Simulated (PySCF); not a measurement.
Gas-phase reaction: CH3SiH3 + 2 C3H4 (propyne) ⇌ (CH3)3SiH + 4 CH

Computed with PySCF and rigid-rotor harmonic-oscillator thermochemistry at 1 bar. † marks an energy on the PBE0/def2-TZVP geometry and frequencies; other levels use their own. 6-31G* has spherical d functions here. Open shells (unrestricted): CH (multiplicity 2, electronic degeneracy 4); the rest are closed-shell singlets. Spin-orbit splitting is ignored; it lowers the true energy and changes the entropy of CH. B3LYP is the form with VWN-RPA correlation. The harmonic model lacks anharmonicity and excited electronic states, which grow with temperature; levels with a mode under 35 cm⁻¹ are left out. Internal rotation in CH3SiH3, (CH3)3SiH is treated as a harmonic vibration of one conformer, which makes the entropy rough. Warning, spin contamination: CH (B3LYP/def2-TZVP†, BLYP/def2-TZVP†).

ΔH° and ΔS° at 298 K: B3LYP/6-31G* 1882 kJ, 313 J/K; B3LYP/def2-TZVP† 1872 kJ, 314 J/K; BLYP/def2-TZVP† 1886 kJ, 314 J/K.

Question: With the heat capacities included, give log10 K (1 bar) at 500, 600, 1400, 1800, 2500 K from B3LYP/6-31G*, B3LYP/def2-TZVP†, BLYP/def2-TZVP†.

Answer: 
```json
[
 {"T (K)": "500", "B3LYP/6-31G*": "-180.1", "B3LYP/def2-TZVP†": "-178.9", "BLYP/def2-TZVP†": "-180.4"},
 {"T (K)": "600", "B3LYP/6-31G*": "-147.1", "B3LYP/def2-TZVP†": "-146.2", "BLYP/def2-TZVP†": "-147.4"},
 {"T (K)": "1400", "B3LYP/6-31G*": "-52.9", "B3LYP/def2-TZVP†": "-52.4", "BLYP/def2-TZVP†": "-52.9"},
 {"T (K)": "1800", "B3LYP/6-31G*": "-37.2", "B3LYP/def2-TZVP†": "-36.8", "BLYP/def2-TZVP†": "-37.2"},
 {"T (K)": "2500", "B3LYP/6-31G*": "-21.9", "B3LYP/def2-TZVP†": "-21.5", "BLYP/def2-TZVP†": "-21.8"}
]
```
